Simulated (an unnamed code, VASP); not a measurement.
# AlSe (Al2Se2 monolayer) in two plane-wave programs, part 2 of 2

Aim: how closely do two programs agree when they are given the same cell, functional and k mesh? Of the first pair: The structure shown is the start of the unnamed-code relaxation below; VASP solves that cell, so the two are compared at the walk's first step.

VASP 6.6.1 and the unnamed code.

So far: Set-up; the unnamed code: relaxation, PBE with D3(BJ); VASP: single point, PBE with D3(BJ), start cell, pair 1.

## Step 3: VASP: single point, PBE with D3(BJ), start cell, pair 1 (continued)

Level of this step: PBE with D3(BJ); plane waves and PAW (Se, Al) (VASP).

Numbers of over 12 decimals in the logs are rounded to 6 here.

Parts of OUTCAR (step 3):

```text
ion  position               nearest neighbor table
   1  0.333  0.667  0.443-   3 2.44   3 2.44   3 2.44
   2  0.333  0.667  0.557-   4 2.44   4 2.44   4 2.44
   3  0.000  0.000  0.470-   4 2.42   1 2.44   1 2.44   1 2.44
   4  0.000  0.000  0.530-   3 2.42   2 2.44   2 2.44   2 2.44

  LATTYP: Found a hexagonal cell.
 ALAT       =     3.8064000000
 C/A-ratio  =    10.5192347100

 Subroutine GETGRP returns: Found 12 space group operations
 (whereof 12 operations were pure point group operations)

The static configuration has the point symmetry D_3h.

 Found     19 irreducible k-points:

   k-points           NKPTS =     19   k-points in BZ     NKDIM =     19   number of bands    NBANDS=     15

   dimension x,y,z NGX =    28 NGY =   28 NGZ =  270
   dimension x,y,z NGXF=    56 NGYF=   56 NGZF=  540

   ENCUT  =  400.0 eV  29.40 Ry    5.42 a.u.   6.21  6.21 65.30*2*pi/ulx,y,z

   NELECT =      18.0000    total number of electrons

 k-points in reciprocal lattice and weights: Automatic mesh
   0.00000000  0.00000000  0.00000000       0.007
   0.08333333 -0.00000000  0.00000000       0.042
   0.16666667  0.00000000  0.00000000       0.042
   0.25000000  0.00000000  0.00000000       0.042
   0.33333333 -0.00000000  0.00000000       0.042
   0.41666667  0.00000000  0.00000000       0.042
   0.50000000  0.00000000  0.00000000       0.021
   0.08333333  0.08333333  0.00000000       0.042
   0.16666667  0.08333333  0.00000000       0.083
[...]
0.33333333  0.25000000  0.00000000       0.083
   0.33333333  0.33333333  0.00000000       0.014

 dipolmoment           0.000000      0.000000      0.000003 electrons x Angstroem

 average (electrostatic) potential at core
       1 -61.6253       2 -61.6253       3 -83.8442       4 -83.8442

 E-fermi :  -2.9866

 k-point     1 :       0.0000    0.0000    0.0000
  band No.  band energies     occupation
    ...
      5      -5.2671      2.00000
      6      -5.2671      2.00000
      7      -5.1507      2.00000
      8      -5.1507      2.00000
      9      -4.0364      2.00000
     10      -1.4727      0.00000
     11      -0.8245      0.00000
     12       0.4928      0.00000
     13       0.4928      0.00000
     14       1.2515      0.00000
    ...

 k-point     2 :       0.0833   -0.0000    0.0000
  band No.  band energies     occupation
    ...
      5      -5.7488      2.00000
      6      -5.6009      2.00000
      7      -5.3648      2.00000
      8      -5.2393      2.00000
      9      -3.9268      2.00000
     10      -1.0127      0.00000
     11      -0.4874      0.00000
     12       0.2293      0.00000
     13       0.6396      0.00000
     14       1.2935      0.00000
    ...

 k-point     3 :       0.1667    0.0000    0.0000
  band No.  band energies     occupation
    ...
      5      -6.6224      2.00000
      6      -6.2403      2.00000
      7      -5.6073      2.00000
      8      -5.4619      2.00000
      9      -3.8669      2.00000
     10      -0.7571      0.00000
     11      -0.3784      0.00000
     12       0.7043      0.00000
     13       0.9437      0.00000
     14       1.3364      0.00000
    ...

 Edisp (eV)   -0.87859

  Total      -0.02659    -0.02659     4.06659     0.00000     0.00000     0.00000
  in kB      -0.08479    -0.08479    12.96831     0.00000     0.00000     0.00000
  external pressure =        4.27 kB  Pullay stress =        0.00 kB

  energy-cutoff  :      400.00
  volume of cell :      502.41
      direct lattice vectors                 reciprocal lattice vectors
     3.806400000  0.000000000  0.000000000     0.262715427  0.151678827  0.000000000
    -1.903200000  3.296439000  0.000000000     0.000000000  0.303357654  0.000000000
     0.000000000  0.000000000 40.040415000     0.000000000  0.000000000  0.024974766

 POSITION                                       TOTAL-FORCE (eV/Angst)
 -----------------------------------------------------------------------------------
     -0.00000      2.19763     17.75000        -0.000000      0.000000     -0.620969
     -0.00000      2.19763     22.29042        -0.000000      0.000000      0.620969
      0.00000      0.00000     18.81021         0.000000     -0.000000     -0.524364
      0.00000      0.00000     21.23021         0.000000     -0.000000      0.524364
 -----------------------------------------------------------------------------------
    total drift:                                0.000000      0.000001      0.000075

  FREE ENERGIE OF THE ION-ELECTRON SYSTEM (eV)
  ---------------------------------------------------
  free  energy   TOTEN  =       -18.0841242295 eV

  energy  without entropy=      -18.0841242173  energy(sigma->0) =      -18.08412422

 vacuum level on the upper side and lower side of the slab         1.729         1.729

 total charge
# of ion       s       p       d       tot
------------------------------------------
    1        1.451   2.446   0.027   3.924
    2        1.451   2.446   0.027   3.924
    3        0.424   0.370   0.000   0.794
    4        0.424   0.370   0.000   0.794
--------------------------------------------------
tot          3.750   5.633   0.055   9.437

[... 3 further parts left out ...]
```

## Step 4: Comparison

Known differences besides the potentials themselves: the unnamed code cuts the interaction across the vacuum, VASP repeats the sheet with a dipole correction (LDIPOL); the data sets hold 38 valence electrons in the unnamed code (on its default PAW (the set named soft_2) files) and 18 in VASP; the cutoff is 420 eV in the unnamed code and 400 eV in VASP. Total energies have different zeros and are not compared.

Forces (eV/Å; atoms numbered as in POSCAR):

```tsv
atom	unnamed code x, y, z	VASP x, y, z
Se1	0.000, 0.000, -0.615	0.000, 0.000, -0.621
Se2	0.000, 0.000, 0.615	0.000, 0.000, 0.621
Al3	0.000, 0.000, -0.527	0.000, 0.000, -0.524
Al4	0.000, 0.000, 0.527	0.000, 0.000, 0.524
```

The forces differ by 2.7 meV/Å r.m.s., which is 0.8 % of the r.m.s. force of 0.332 eV/Å (both taken over all components). Where the cell holds vacuum, a pressure given here is an average over it and none of the material.

## Step 5: unnamed code: relaxation, PBE with D3(BJ)

This run makes the geometry at which the two programs are then compared.

The structure compared here is the end of the unnamed-code relaxation.

This is the run of step 2 again, met here at its other cell.

## Step 6: VASP: single point, PBE with D3(BJ), relaxed cell, pair 2

The same cell, functional, mesh and smearing now go to VASP, with its own data sets.

INCAR

```
SYSTEM = AlSe
PREC = Accurate
ENCUT = 400
EDIFF = 1E-06
NELM = 120
ISMEAR = -1
SIGMA = 0.05
LREAL = .FALSE.
ALGO = Normal
GGA = PE
IVDW = 12
NBANDS = 15
LORBIT = 11
LWAVE = .FALSE.
LCHARG = .FALSE.
ISIF = 2
LDIPOL = .TRUE.
IDIPOL = 3
DIPOL = 0.5 0.5 0.5
LVHAR = .TRUE.
LASPH = .TRUE.
GGA_COMPAT = .FALSE.
EFERMI = MIDGAP
NELMDL = -8
```

POSCAR

```
AlSe
1.0
    3.7337634925      0.0000000000      0.0000000000
   -1.8668817463      3.2335340363      0.0000000000
    0.0000000000      0.0000000000     40.0404147500
Se Al
2 2
Direct
    0.3333333333      0.6666666667      0.4386394549
    0.3333333333      0.6666666667      0.5613605451
    0.0000000000      0.0000000000      0.4679692936
    0.0000000000      0.0000000000      0.5320307064
```

KPOINTS

```
Automatic mesh
0
Gamma
12 12 1
0 0 0
```

The projector-augmented-wave data sets are Se and Al (PBE family, release 64).

Started as:

```sh
> mpirun -np 1 vasp_std
```

The log of the run:

```text
[... set-up lines as in an earlier step ...]
 entering main loop
       N       E                     dE             d eps       ncg     rms          rms(c)
DAV:   1     0.119020236053E+03    0.11902E+03   -0.44066E+03   570   0.634E+02
DAV:   2    -0.734162121799E+00   -0.11975E+03   -0.11039E+03   954   0.125E+02
DAV:   3    -0.171612037262E+02   -0.16427E+02   -0.16256E+02   739   0.585E+01
DAV:   4    -0.176558664456E+02   -0.49466E+00   -0.49392E+00   775   0.128E+01
[...]
DAV:  22    -0.173611108769E+02   -0.17294E-05   -0.25870E-08   614   0.796E-04    0.254E-04
DAV:  23    -0.173611149814E+02   -0.41045E-05   -0.11180E-07   523   0.925E-04    0.291E-04
DAV:  24    -0.173611157192E+02   -0.73776E-06   -0.13392E-08   614   0.417E-04
   1 F= -.18234841E+02 E0= -.18234841E+02  d E =-.511714E-09
```

From OUTCAR (step 6):

```text
 Edisp (eV)   -0.87373

  Total       0.00293     0.00293    -0.01349    -0.00000     0.00000     0.00000
  in kB       0.00972     0.00972    -0.04470    -0.00000     0.00000     0.00000
  external pressure =       -0.01 kB  Pullay stress =        0.00 kB

 POSITION                                       TOTAL-FORCE (eV/Angst)
 -----------------------------------------------------------------------------------
     -0.00000      2.15569     17.56331        -0.000000      0.000000     -0.005579
     -0.00000      2.15569     22.47711         0.000000      0.000000      0.005579
      0.00000      0.00000     18.73768        -0.000000     -0.000000      0.008646
      0.00000      0.00000     21.30273        -0.000000     -0.000000     -0.008646
 -----------------------------------------------------------------------------------
    total drift:                                0.000001     -0.000000     -0.000000

  FREE ENERGIE OF THE ION-ELECTRON SYSTEM (eV)
  ---------------------------------------------------
  free  energy   TOTEN  =       -18.2348408334 eV

  energy  without entropy=      -18.2348408329  energy(sigma->0) =      -18.23484083

[... 1 part as in an earlier step ...]

[... 2 further parts left out ...]
[key lines of the parts left out:]
E-fermi :  -3.0243
```

## Step 7: Differences

What differs besides the data sets and the points named for the pairs above, as far as they apply: the data sets hold 38 valence electrons in the unnamed code (on its default PAW (the set named soft_2) files) and 18 in VASP. Total energies have different zeros and are not compared.

Both answers:

```tsv
quantity	unnamed code	VASP	difference
gap on the k mesh (eV)	2.050	2.047	+0.002
```

The largest component of a force difference here is 6 meV/Å. A gap on the mesh is an upper bound, since the band edges may lie between its points. Where the cell holds vacuum, a pressure given here is an average over it and none of the material.

## Step 8: What came out

```yaml
r_m_s_force_difference_single_point_pbe_with_d3_bj_start_cell_pair_1: 0.81 % of the r.m.s. force
difference_in_gap_on_the_k_mesh_single_point_pbe_with_d3_bj_relaxed_cell_pair_2: 0.0021 eV
```

**Reading.** The r.m.s. force difference is 0.81 % of the r.m.s. force (single point, PBE with D3(BJ), start cell, pair 1), within the 3 % picked in this series as the mark of a large difference. The data sets hold unlike numbers of valence electrons (38 in the unnamed code and 18 in VASP), so part of the differences may come from the potentials. How closely two codes agree says nothing of how well the functional describes the real material.

[Lines on the potential files, build, host, timing and source positions are cut from VASP's logs without a mark.]

[Logs are printed without paths, hosts, clocks, repeated set-up lines and the standing remarks that a program may print on its own settings, such as how far it seeks lower states.]

[Hosts, paths, dates, database ids (printed as entryN), source tags and the programs' standing remarks are cut or masked in the printed files.]

[VASP runs that did not converge can be left out without a line of their own.]
